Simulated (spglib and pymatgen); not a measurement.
# NaFeN in P6₃mc

Space group P6₃mc (No. 186); a = 2.9792 Å, b = 2.9792 Å, c = 9.6776 Å, α = 90.00°, β = 90.00°, γ = 120.00°

| atom | site | symmetry | x | y | z |
|---|---|---|---|---|---|
| Na | 2b | 3m. | 0.3333 | 0.6667 | 0.2607 |
| Fe | 2a | 3m. | 0.0000 | 0.0000 | 0.0182 |
| N | 2b | 3m. | 0.6667 | 0.3333 | 0.0658 |

Problem. Expand the sites to the full conventional cell.

Solution. 6 atoms, in fractional coordinates:

```csv
atom,x,y,z
Na,0.3333,0.6667,0.2607
Na,0.6667,0.3333,0.7607
Fe,0.0000,0.0000,0.0182
Fe,0.0000,0.0000,0.5182
N,0.3333,0.6667,0.5658
N,0.6667,0.3333,0.0658
```

Structure: Materials Project mp-1245896, relaxed with DFT. Worked out with spglib and pymatgen to 0.01 Å.
